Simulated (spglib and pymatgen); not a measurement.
Space group Pnma (No. 62); a = 11.1117 Å, b = 7.5122 Å, c = 5.3746 Å, α = 90.00°, β = 90.00°, γ = 90.00°

```json
[
 {"atom": "Ca", "site": "4c", "symmetry": ".m.", "x": "0.0419", "y": "0.2500", "z": "0.5411"},
 {"atom": "Ta", "site": "8d", "symmetry": "1", "x": "0.1412", "y": "0.5058", "z": "0.0376"},
 {"atom": "O", "site": "4c", "symmetry": ".m.", "x": "0.1219", "y": "0.7500", "z": "0.1637"},
 {"atom": "O", "site": "4c", "symmetry": ".m.", "x": "0.1446", "y": "0.2500", "z": "0.9480"},
 {"atom": "O", "site": "8d", "symmetry": "1", "x": "0.2124", "y": "0.0611", "z": "0.3696"},
 {"atom": "O", "site": "8d", "symmetry": "1", "x": "0.4760", "y": "0.0408", "z": "0.2710"}
]
```

### Question
Do the factor-group analysis of the Γ-point phonons.

### Answer
Point group mmm, 36 atoms in the primitive cell, 108 modes. Γ = 15Ag + 12B1g + 15B2g + 12B3g + 12Au + 15B1u + 12B2u + 15B3u. Acoustic: B1u + B2u + B3u. IR active: 14B1u + 11B2u + 14B3u. Raman active: 15Ag + 12B1g + 15B2g + 12B3g. Silent: 12Au. (Labels as in phonopy's character tables, standard setting.)

Structure: Materials Project mp-18229, relaxed with DFT. Worked out with spglib and pymatgen to 0.01 Å.
